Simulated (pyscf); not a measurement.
`[NH2][BH][NH][BH][NH][BH][NH2]` → `[BH]1[NH][BH][NH][BH][NH]1` + `[NH3]` (concerted two-bond exchange; singlet surface; B–N, H–N broken, B–N, H–N formed). Single points on ωB97X-D3(BJ)/def2-SVP structures (PySCF, gas phase). Energies in kcal/mol from the reactant's lowest minimum found.

```csv
level,barrier,reaction energy
ωB97X-D3(BJ)/def2-TZVP,[?],-0.6
r²SCAN/def2-TZVP,[?],[?]
PBE0-D3(BJ)/def2-TZVP,25.4,-0.2
M06-2X/def2-TZVP,28.4,+0.4
ωB97M-D3(BJ)/def2-TZVP,29.4,0.0
HF/def2-TZVP,46.2,-3.0
```

Q: Some entries are withheld; supply them.

A: 
- ωB97X-D3(BJ)/def2-TZVP, barrier: 28.8
- r²SCAN/def2-TZVP, barrier: 26.7
- r²SCAN/def2-TZVP, reaction energy: -0.6

The functionals in the table span 4.0 kcal/mol in this barrier, from PBE0-D3(BJ) to ωB97M-D3(BJ)/def2-TZVP. On the reactant side the descent ends in a point of other shape or electronic state (no frequency run), 15.2 kcal/mol over the lowest minimum found and 13.6 kcal/mol under the saddle at ωB97X-D3(BJ)/def2-TZVP. On the product side the descent ends in an adduct with a B–N contact, 0.1 kcal/mol over the separated species and 29.3 kcal/mol under the saddle at ωB97X-D3(BJ)/def2-TZVP. What is counted as formed (B–N) is already present as a longer contact in the reactant adduct; forming that adduct is a step of its own. What is counted as broken (B–N) persists as a longer contact in the product adduct; parting that adduct is a step of its own. This is the saddle that the search found; another between the same sides may lie lower.
